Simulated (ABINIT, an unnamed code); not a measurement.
An ABINIT input for a self-consistent single point of BC7 (P1, 8 atoms in the cell) (DFT, PBEsol, plane waves, norm-conserving pseudopotentials (PseudoDojo nc-sr-04 PBEsol standard)):

```
# BC7, PseudoDojo nc-sr-04 PBEsol standard
pp_dirpath "./"
pseudos "B.upf, C.upf"
acell 3*1.0
rprim
         4.7920053013    0.0000000000    0.0000000000
        -2.3960026507    4.1499991964    0.0000000000
         0.0000000000    0.0000000000   16.1047562601
natom 8
ntypat 2
znucl 5 6
typat 1 2 2 2 2 2 2 2
xred
         0.0039660000    0.9965740000    0.3221530000
         0.0028500000    0.0014760000    0.5110780000
         0.3335240000    0.6593220000    0.9975240000
         0.3431280000    0.6750000000    0.8195190000
         0.6644410000    0.3384050000    0.7534910000
         0.6423840000    0.3164380000    0.5726490000
         0.6739370000    0.3281880000    0.0659670000
         0.6691040000    0.3512640000    0.2400900000
ecut 41
ixc -116133
occopt 7
tsmear 0.2 eV
nband 22
kptopt 1
ngkpt 10 10 3
nshiftk 1
shiftk 0 0 0
nstep 100
tolvrs 1.0e-12
prtwf 0
prtden 0
```

Task: Give the unnamed-code input for the same structure, mesh, smearing and functional.

Result: One input that does it (others would too):

Input for the unnamed code:
```yaml
# BC7
crystal:
  lattice:
    - [2.53582000, 0.00000000, 0.00000000]
    - [-1.26791000, 2.19608500, 0.00000000]
    - [0.00000000, 0.00000000, 8.52227000]
  atoms:
    - { symbol: B, position: [0.00396600, -0.00342600, 0.32215300] }
    - { symbol: C, position: [0.00285000, 0.00147600, 0.51107800] }
    - { symbol: C, position: [0.33352400, 0.65932200, -0.00247600] }
    - { symbol: C, position: [0.34312800, 0.67500000, 0.81951900] }
    - { symbol: C, position: [0.66444100, 0.33840500, 0.75349100] }
    - { symbol: C, position: [0.64238400, 0.31643800, 0.57264900] }
    - { symbol: C, position: [0.67393700, 0.32818800, 0.06596700] }
    - { symbol: C, position: [0.66910400, 0.35126400, 0.24009000] }
kpoints:
  mp_grid:
    grid: [10, 10, 3]
hamiltonian:
  xc: pbesol
  pseudopotentials:
    paw: { folder: ./paw }
    kind: paw
scf:
  occupations:
    method: gaussian
    width: 0.0147 Ry
output:
  forces: true
  eigenvalues: true
  stress: true
```

Basis, cutoffs, solver keys and any potentials are the target program's own. This input uses DFT, PBEsol, plane waves, PAW files made with PBE. The width in Ry is rounded to four decimals.

The starting cell comes from a database of computed structures (which also holds hypothetical and non-ambient phases and stackings), without a prior relaxation at this level. Its atoms were displaced at random from the sites of space group no. 156.
